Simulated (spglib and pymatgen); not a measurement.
CeGaIr: one structure

CeGaIr: orthorhombic, a = 6.8474 Å, b = 4.3601 Å, c = 7.8263 Å, α = 90.00°, β = 90.00°, γ = 90.00°.

### Question
Compute d for (3 -2 -1) and (301) and their interplanar angle.

### Answer
d(3 -2 -1) = 1.545 Å, d(301) = 2.191 Å, angle between normals 53.5°; both lie in the zone [-1 -3 3].

### Question
Compute d for (1 3 -1) and (113) and their interplanar angle.

### Answer
d(1 3 -1) = 1.399 Å, d(113) = 2.128 Å, angle between normals 67.2°; both lie in the zone [5 -2 -1].

### Question
Give the spacings of the planes (132) and (-2 1 2) and the angle between them.

### Answer
d(132) = 1.336 Å, d(-2 1 2) = 2.218 Å, angle between normals 57.7°; both lie in the zone [4 -6 7].

The structure is the DFT-relaxed one (GGA, GGA+U or r2SCAN) of Materials Project entry mp-1213791. (spglib and pymatgen; tolerance 0.01 Å.)
